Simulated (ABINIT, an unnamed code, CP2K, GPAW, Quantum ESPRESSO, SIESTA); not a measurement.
## Hg (P1, 3 atoms in the cell) computed with different codes at matched settings

Self-consistent single point.

```
Hg
1.0
    5.46670     0.00000     0.00000
   -2.73335     4.73430     0.00000
    0.00000     0.00000     3.18522
Hg
3
Direct
  0.30303   0.65895   0.48289
  0.67809   0.34067   0.49745
  0.01889   0.00038   0.01966
```

All programs got the same cell, k-point mesh and kind of occupations (in the unnamed code's words: kpoints.mp_grid.grid = 5 5 7; scf.occupations.method = fermi_dirac; scf.occupations.width = 0.0073 Ry); potentials, basis and cutoffs are each program's usual ones.

| code | model | pressure (GPa) | largest force (eV/Å) | cutoff |
|---|---|---|---|---|
| ABINIT | LDA (PW92), norm-conserving pseudopotentials (PseudoDojo nc-sr-04 LDA standard) | -4.63 | 0.236 | 30 Ha |
| SIESTA | LDA PW92, numerical atomic orbitals TZP, PseudoDojo LDA standard norm-conserving potentials (rewritten from UPF to PSML) | -17.62 | 0.577 | grid 350 Ry |
| GPAW | LDA (Perdew-Wang 92), GPAW PAW datasets LDA (gpaw-data 1.0.1) | -4.32 | 0.244 | 550 eV |
| CP2K | LDA (Pade form), GPW, DZVP-MOLOPT-SR-GTH basis, GTH-PADE potentials (GTH_POTENTIALS) | -4.08 | 0.270 | grid 500 Ry |
| Quantum ESPRESSO | LDA (PZ), GBRV 1.5 ultrasoft (LDA) pseudopotentials | -4.31 | 0.247 | 40 Ry |
| unnamed code | LDA (PW92), PAW files made with PBE | -4.34 | 0.240 | default |

Size of the force on each atom (eV/Å): Sizes of forces hide their directions.

```tsv
code	Hg1	Hg2	Hg3
ABINIT	0.236	0.215	0.047
SIESTA	0.577	0.226	0.416
GPAW	0.244	0.224	0.050
CP2K	0.270	0.240	0.057
Quantum ESPRESSO	0.247	0.222	0.052
unnamed code	0.240	0.217	0.049
```

The spread over the programs that give each value: pressure within 13.54 GPa; largest force within 0.341 eV/Å.

The starting cell comes from a database of computed structures (which also holds hypothetical and non-ambient phases and stackings), without a prior relaxation at this level. Its atoms were displaced at random from the sites of space group no. 191. On the unnamed code's run: Spin-orbit coupling is off. In the base run, with a pressure of about -4 GPa the cell is away from its equilibrium volume at this level.

Why do the programs differ, and what cannot be compared?

Differences of this kind can come from the potentials, where these differ, and from what each basis and cutoff leave unconverged. The valence holds different numbers of electrons (ABINIT 60, SIESTA 60, GPAW 54, CP2K 36, Quantum ESPRESSO 36, the unnamed code 60). The zero of total energies and Fermi levels follows the potentials and each program's conventions, so they are not compared here. SIESTA and CP2K use small atom-centred bases, whose incompleteness enters pressures, forces and empty levels differently from a plane-wave cutoff. The unnamed code's pressure is given at a fixed set of plane waves, as the other plane-wave codes print theirs; with its correction for the finite basis it is -4.30 GPa. The unnamed code's smearing width was typed in Ry to four decimals, so it matches the others to a few per cent. The same LDA comes in different parametrisations, which differ slightly. In the pressure, SIESTA (by 13.29) lies more than 1 GPa from the median of the plane-wave programs. In the force vectors, SIESTA (by 0.383) lies more than 0.08 eV/Å from the median of the plane-wave programs.

Left out of this page: Elk (not drawn, or without a comparable value); FLEUR (stopped by limits of time or memory).

Keys are those of the unnamed code.
